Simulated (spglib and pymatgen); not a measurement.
Space group Fm-3m (No. 225); a = 7.2536 Å, b = 7.2536 Å, c = 7.2536 Å, α = 90.00°, β = 90.00°, γ = 90.00°

| atom | site | symmetry | x | y | z |
|---|---|---|---|---|---|
| Nd | 4a | m-3m | 0.0000 | 0.0000 | 0.0000 |
| Cd | 8c | -43m | 0.2500 | 0.2500 | 0.2500 |
| Cd | 4b | m-3m | 0.5000 | 0.5000 | 0.5000 |

Describe the stacking of atomic layers parallel to (111) and the surface mesh of an ideal cut.

Surface mesh 5.129 Å × 5.129 Å, angle 120.0°, area 22.78 Å². The stacking repeats (up to a lateral shift) every 4.188 Å. Layers (atoms within 0.1 Å grouped), per mesh:

```json
[
 {"layer": "1", "height (Å)": "0.00", "atoms": "Cd", "gap to next (Å)": "1.05"},
 {"layer": "2", "height (Å)": "1.05", "atoms": "Cd", "gap to next (Å)": "1.05"},
 {"layer": "3", "height (Å)": "2.09", "atoms": "Nd", "gap to next (Å)": "1.05"},
 {"layer": "4", "height (Å)": "3.14", "atoms": "Cd", "gap to next (Å)": "1.05"}
]
```

Coordinates from mp-1186296 of the Materials Project (computed, not measured). (spglib and pymatgen; tolerance 0.01 Å.)
